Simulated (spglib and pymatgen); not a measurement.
PrDyAl4: cubic, a = 7.9445 Å, b = 7.9445 Å, c = 7.9445 Å, α = 90.00°, β = 90.00°, γ = 90.00°.

Give the spacings of the planes (0 2 -1) and (-2 1 2) and the angle between them.

d(0 2 -1) = 3.553 Å, d(-2 1 2) = 2.648 Å, angle between normals 90.0°; both lie in the zone [524].

Give the spacings of the planes (320) and (1 1 -1) and the angle between them.

d(320) = 2.203 Å, d(1 1 -1) = 4.587 Å, angle between normals 36.8°; both lie in the zone [-2 3 1].

Give the spacings of the planes (3 -1 3) and (1 -1 0) and the angle between them.

d(3 -1 3) = 1.823 Å, d(1 -1 0) = 5.618 Å, angle between normals 49.5°; both lie in the zone [3 3 -2].

Structure: Materials Project mp-1219953, relaxed with DFT. Analysis: spglib and pymatgen, 0.01 Å.
